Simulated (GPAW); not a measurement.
wurtzite (GaN)1-x(InN)x, x = 0.125, N K edge of atom 2, with 4 Ga at 1.97 Å (tetrahedral). Method: GPAW, PBE, excited-electron core hole (neutral cell), 16-atom cell with 5.2 Å between holes, 4×4×4 k points, dipole transitions, Gaussian full width 0.9 eV up to 4 eV, rising linearly to 3.5 eV at 25 eV.

```xyz
16
Lattice="6.4670 0.0000 0.0000 0.0000 5.6006 0.0000 0.0000 0.0000 5.2497" Properties=species:S:1:pos:R:3 pbc="T T T"
Ga    0.0275    0.0170    0.0008
N     0.0122    1.8731    0.6609
Ga    0.0411    1.8737    2.6292
N     0.1033    0.0586    3.3032
Ga    1.6165    2.8075    0.0002
N     1.6128    4.6568    0.6606
Ga    1.6191    4.6736    2.6238
N     1.6225    2.8352    3.2832
Ga    3.1977    0.0161    5.2493
N     3.2199    1.8719    0.6597
Ga    3.2019    1.8722    2.6278
N     3.1362    0.0575    3.3016
Ga    4.8494    2.7604    5.2494
N     4.8459    4.6661    0.4972
In    4.8536    4.6679    2.6321
N     4.8541    2.6640    3.2945
```

Energy from the bottom of the conduction band, which holds the excited electron; a common scale on which the isotropic spectrum has a mean of 1 over the first 20 eV.

```
E (eV)  curve 1  curve 2  curve 3
  -2.0     0.00     0.00     0.00
  -1.5     0.00     0.00     0.00
  -1.0     0.00     0.00     0.00
  -0.5     0.00     0.00     0.00
   0.0     0.00     0.00     0.00
   0.5     0.02     0.01     0.04
   1.0     0.08     0.05     0.09
   1.5     0.17     0.15     0.19
   2.0     0.32     0.27     0.42
   2.5     0.78     0.57     0.91
   3.0     1.39     1.46     1.52
   3.5     1.79     2.12     1.98
   4.0     2.36     2.54     2.13
   4.5     2.73     2.82     2.51
   5.0     3.45     2.54     2.90
   5.5     3.72     2.54     3.37
   6.0     2.68     2.43     3.07
   6.5     1.70     2.09     2.22
   7.0     1.20     1.76     1.46
   7.5     1.00     1.81     1.08
   8.0     0.99     1.91     1.02
   8.5     0.96     1.52     0.98
   9.0     0.89     0.98     0.84
   9.5     0.89     0.69     0.76
  10.0     0.97     0.58     0.82
  10.5     1.05     0.53     0.96
  11.0     1.07     0.52     1.05
  11.5     0.98     0.53     1.03
  12.0     0.80     0.56     0.89
  12.5     0.59     0.59     0.69
  13.0     0.43     0.59     0.49
  13.5     0.33     0.55     0.36
  14.0     0.28     0.49     0.27
  14.5     0.27     0.46     0.24
  15.0     0.29     0.47     0.25
  15.5     0.34     0.48     0.30
  16.0     0.40     0.51     0.37
  16.5     0.45     0.54     0.42
  17.0     0.49     0.59     0.47
  17.5     0.53     0.65     0.52
  18.0     0.58     0.71     0.58
  18.5     0.65     0.75     0.66
  19.0     0.72     0.77     0.74
  19.5     0.79     0.77     0.82
  20.0     0.86     0.75     0.89
  20.5     0.94     0.76     0.95
  21.0     1.02     0.79     1.01
  21.5     1.09     0.86     1.06
  22.0     1.12     0.93     1.08
  22.5     1.10     0.98     1.06
  23.0     1.04     1.01     1.00
  23.5     0.95     1.00     0.92
  24.0     0.86     0.96     0.83
  24.5     0.78     0.90     0.76
  25.0     0.73     0.84     0.72
  25.5     0.69     0.79     0.70
```

The curves are for the electric vector along different Cartesian axes of the cell as given, for this one atom. Which is which?

Curve 1: along y, main maxima 5.3 eV (3.79), 10.9 eV (1.07) and 22.1 eV (1.12). Curve 2: along z, main maxima 4.4 eV (2.83), 7.9 eV (1.92) and 23.1 eV (1.01). Curve 3: along x, main maxima 5.6 eV (3.39), 11.2 eV (1.06) and 22.0 eV (1.08). A K edge sees empty p states on the absorber. Each direction probes the empty orbitals that point along it. The holes are only 5.2 Å apart, so the shape is probably not converged with cell size; no larger cell was run here. The mesh is coarse (0.30 Å⁻¹ between points), so small maxima may be mesh ripples.

Measured cost of this study's runs, whether or not they are used above (GPAW, PBE, InGa7N8, 16 atoms, cutoff 500 eV), all on 4 MPI ranks of Arm Neoverse V1, shared host:

| run | k-mesh | spectrum's k-mesh | empty bands | core hole | wall time |
| --- | --- | --- | --- | --- | --- |
| SCF | 4×5×5 | – | – | – | 82 s |
| core-level spectrum | 3×3×3 | 4×4×4 | 99 | XCH | 2.4 min |

[Banner, clock and machine lines of the logs are left out without a mark of their own.]

[Logs are printed without paths, hosts, clocks, repeated set-up lines and the standing remarks that a program may print on its own settings, such as how far it seeks lower states.]

[Hosts, paths, dates, database ids (printed as entryN), source tags and the programs' standing remarks are cut or masked in the printed files.]

[Lists of maxima count a maximum above −3 eV only where it reaches 4 % of the highest in the window and stands out from its surroundings by 2 % of it (1.5 % where it reaches 55 %); shoulders and weaker maxima are passed over, and of the rest the first, up to two pre-edge ones and the few strongest are named.]
